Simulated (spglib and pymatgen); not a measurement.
Film: NdSnAu, P6₃mc (No. 186), a = b = 4.7443 Å, c = 7.7075 Å, α = β = 90.00°, γ = 120.00°.

Substrate: InP, F-43m (No. 216), a = b = c = 5.9039 Å, α = β = γ = 90.00°; face (111).

Task: How well do low-index faces of NdSnAu match InP (111)? Give a small common cell within about 3 % in length and 1 % in angle.

Result: This is not unique; one that fits is lattice matching after Zur and McGill, cells up to 250 Å², about 3 % in length and 1 % in angle, strain as put on the film; geometry alone, chemistry at the interface ignored.

```csv
film face,film meshes,substrate meshes,area (Å²),side 1 (Å),side 2 (Å),angle (°),strain 1 (%),strain 2 (%)
(001),3,4,60.4,8.35,8.35,60.0,+1.6,+1.6
(100),none,–,–,–,–,–,–,–
(110),none,–,–,–,–,–,–,–
(101),4,11,166.0,11.05,15.05,87.0,-2.0,+2.2
```

InP: The structure is the DFT-relaxed one (GGA, GGA+U or r2SCAN) of Materials Project entry mp-20351.

The structure is the DFT-relaxed one (GGA, GGA+U or r2SCAN) of Materials Project entry mp-5646. (spglib and pymatgen; tolerance 0.01 Å.)
